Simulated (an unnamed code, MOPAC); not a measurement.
Reaction (SMILES): CC(C[SiH2]C)=O + 3 C (CH4) + [SiH4] (SiH4) -> C=O (CH2O) + 2 CC (C2H6) + 2 [SiH3]C (CH6Si)

Wanted: bond separation energy (enthalpy at 298 K), in kcal/mol. Conventions: no dispersion term unless named; 6-31G* and kin with 6d, 5d where marked; no spin-orbit coupling; non-relativistic; valence correlation only. Basis-set limits of correlation are two-point, X^-3; Hartree-Fock from the larger set. [CCSD(T)-MP2]/basis is that difference in the basis named. Ab initio and DFT rows: single points at B3LYP-D3(BJ) geometries (unnamed code), with unscaled harmonic terms from B3LYP/6-31G* (unnamed code) at its own minima. Semi-empirical rows: MOPAC heats of formation at their own minima for 298 K.

```json
[
 {"species": "C[SiH2]CC(C)=O", "coefficient": "-1", "E at MP2/6-31G* (unnamed code), Eh": "-521.86096", "E at B3LYP/def2-TZVPD (unnamed code), Eh": "-523.30834", "H(298 K) - E, kcal/mol": "87.27", "heat of formation at PM3 (MOPAC), kcal/mol": "-63.08"},
 {"species": "C (CH4)", "coefficient": "-3", "E at MP2/6-31G* (unnamed code), Eh": "-40.33255", "E at B3LYP/def2-TZVPD (unnamed code), Eh": "-40.53767", "H(298 K) - E, kcal/mol": "30.76", "heat of formation at PM3 (MOPAC), kcal/mol": "-13.03"},
 {"species": "C=O (CH2O)", "coefficient": "+1", "E at MP2/6-31G* (unnamed code), Eh": "-114.16696", "E at B3LYP/def2-TZVPD (unnamed code), Eh": "-114.55520", "H(298 K) - E, kcal/mol": "19.22", "heat of formation at PM3 (MOPAC), kcal/mol": "-34.10"},
 {"species": "CC (C2H6)", "coefficient": "+2", "E at MP2/6-31G* (unnamed code), Eh": "-79.49472", "E at B3LYP/def2-TZVPD (unnamed code), Eh": "-79.86423", "H(298 K) - E, kcal/mol": "49.98", "heat of formation at PM3 (MOPAC), kcal/mol": "-18.16"},
 {"species": "C[SiH3] (CH6Si)", "coefficient": "+2", "E at MP2/6-31G* (unnamed code), Eh": "-330.48518", "E at B3LYP/def2-TZVPD (unnamed code), Eh": "-331.26052", "H(298 K) - E, kcal/mol": "41.77", "heat of formation at PM3 (MOPAC), kcal/mol": "-4.22"},
 {"species": "[SiH4] (SiH4)", "coefficient": "-1", "E at MP2/6-31G* (unnamed code), Eh": "-291.30711", "E at B3LYP/def2-TZVPD (unnamed code), Eh": "-291.91659", "H(298 K) - E, kcal/mol": "22.18", "heat of formation at PM3 (MOPAC), kcal/mol": "12.47"}
]
```

Coupled cluster (unnamed code) is a level with limits of its own, used here on species with T1 under 0.025 (0.045 for open shells) and stable references: RI-MP2/CBS(cc-pV(T+d)Z,cc-pV(Q+d)Z)+[CCSD(T)-MP2]/cc-pV(T+d)Z. Value to compare with, RI-MP2/CBS(cc-pV(T+d)Z,cc-pV(Q+d)Z)+[CCSD(T)-MP2]/cc-pV(T+d)Z (unnamed code): 23.9 kcal/mol. 1 Eh = 627.5095 kcal/mol.

Q: Work the quantity out at each level, and compare with RI-MP2/CBS(cc-pV(T+d)Z,cc-pV(Q+d)Z)+[CCSD(T)-MP2]/cc-pV(T+d)Z (unnamed code).

A: 
- MP2/6-31G*: the sum of coefficient times E is 0.03896 Eh, or 24.45 kcal/mol; the thermal terms add 0.99. Result: 25.4 kcal/mol. Its difference against RI-MP2/CBS(cc-pV(T+d)Z,cc-pV(Q+d)Z)+[CCSD(T)-MP2]/cc-pV(T+d)Z (unnamed code) is 1.5 kcal/mol.
- B3LYP/def2-TZVPD: the sum of coefficient times E is 0.03324 Eh, or 20.86 kcal/mol; the thermal terms add 0.99. Result: 21.8 kcal/mol. Its difference against RI-MP2/CBS(cc-pV(T+d)Z,cc-pV(Q+d)Z)+[CCSD(T)-MP2]/cc-pV(T+d)Z (unnamed code) is -2.1 kcal/mol.
- PM3: the sum of coefficient times heat of formation is 10.84 kcal/mol; it needs no thermal term. Its difference against RI-MP2/CBS(cc-pV(T+d)Z,cc-pV(Q+d)Z)+[CCSD(T)-MP2]/cc-pV(T+d)Z (unnamed code) is -13.1 kcal/mol.
